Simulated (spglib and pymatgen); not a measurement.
Simulated powder pattern, Cu Kα, λ = 1.54184 Å (kinematic, ideal powder, no thermal factors, no anomalous dispersion; the 14 strongest lines at most, above 1 %, up to 2θ = 90°):

| 2θ (°) | I/Imax (%) |
|---|---|
| 16.33 | 27 |
| 25.50 | 100 |
| 26.78 | 8.4 |
| 33.72 | 9.3 |
| 41.91 | 26 |
| 42.42 | 50 |
| 49.70 | 32 |
| 50.59 | 15 |
| 60.77 | 8.5 |
| 66.99 | 6.3 |
| 67.72 | 12 |
| 76.90 | 17 |
| 77.94 | 8.1 |
| 82.23 | 7.1 |

Q: To which candidate does the pattern belong?
A. PrMgSn, I4/mmm (No. 139), a = b = 4.5291 Å, c = 16.2971 Å, α = β = γ = 90.00°
B. TbMgSn, I4/mmm (No. 139), a = b = 4.3970 Å, c = 15.9032 Å, α = β = γ = 90.00°
C. MgSnAs2, I-42d (No. 122), a = b = 6.0968 Å, c = 11.9210 Å, α = β = γ = 90.00°
D. Mg2SnO4, Imma (No. 74), a = 6.0441 Å, b = 6.2228 Å, c = 8.6045 Å, α = β = γ = 90.00°

A: C, MgSnAs2, I-42d (No. 122), a = b = 6.0968 Å, c = 11.9210 Å, α = β = γ = 90.00°

Other candidates: TbMgSn, DFT-relaxed, Materials Project mp-1071468; Mg2SnO4, DFT-relaxed, Materials Project mp-34022; PrMgSn, DFT-relaxed, Materials Project mp-1071863.

Structure: Materials Project mp-1009082, relaxed with DFT. By spglib and pymatgen, symprec 0.01 Å.
